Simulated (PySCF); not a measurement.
Gas-phase reaction: 2 Sn(OH)2 ⇌ Sn2O2 + 4 H + O2

Energies from PySCF, thermal terms from the rigid-rotor harmonic-oscillator model, ideal gas at 1 bar. † marks an energy on the PBE0/def2-TZVP geometry and frequencies. MP2 and CCSD(T) freeze the core. Open shells (unrestricted): H (multiplicity 2), O2 (multiplicity 3); the rest are closed-shell singlets. Sn: scalar-relativistic def2 core potential, no spin-orbit coupling. Sn(OH)2, Sn2O2: computed as isolated molecules; such fragments, hydroxides, amides, oligomers or adducts are transient or little studied in the gas. MP2 isn't extrapolated to the basis-set limit. CCSD(T) isn't extrapolated to the basis-set limit.

CCSD(T)/def2-SVP† gives ΔH°(298 K) = 1263 kJ.

Question: What do HF/def2-TZVP†, MP2/def2-SVP†, BLYP/def2-TZVP† give?

Answer: HF/def2-TZVP†: 1113 kJ; MP2/def2-SVP†: 1228 kJ; BLYP/def2-TZVP†: 1324 kJ. For scale, ΔH°(298 K) is 1263 kJ at this level, 1365 kJ at ωB97M-V/def2-TZVP†, and runs from 1113 to 1858 kJ over the 18 levels computed.
